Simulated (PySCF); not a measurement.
Bonds broken one at a time in the series SiH2(OH)-X. All species are isolated molecules in the gas phase. One relaxed conformer stands for each flexible species; it need not be the lowest. Strings in code marks are SMILES.

The four lowest singlet excitations (Tamm–Dancoff). The numbers are results of B3LYP-D3(BJ)/def2-TZVP // PBE0-D4/def2-TZVP (PySCF 2.14.0), not measurements. B3LYP has the VWN-RPA correlation part, as in Gaussian. Excitations are Tamm–Dancoff values on a coarser integration grid. The basis has no diffuse functions, so Rydberg states are missing or too high.

```
state  energy (eV)  wavelength (nm)  oscillator strength
-----  -----------  ---------------  -------------------
S1            7.43              167                0.001
S2            7.92              157                0.018
S3            7.98              155                0.026
S4            8.21              151                0.014
```

### Question
Identify which member gives these states.
A. `O[SiH2]Cl` (H–O–Si–Cl torsion 61°)
B. `O[SiH2]I` (H–O–Si–I torsion 56°)
C. `CC[SiH2]O` (C–C–Si–O torsion -58°, C–Si–O–H torsion -73°)
D. `C=C[SiH2]O` (C–C–Si–O torsion 6°, C–Si–O–H torsion 73°)

### Answer
A, `O[SiH2]Cl` (H–O–Si–Cl torsion 61°)
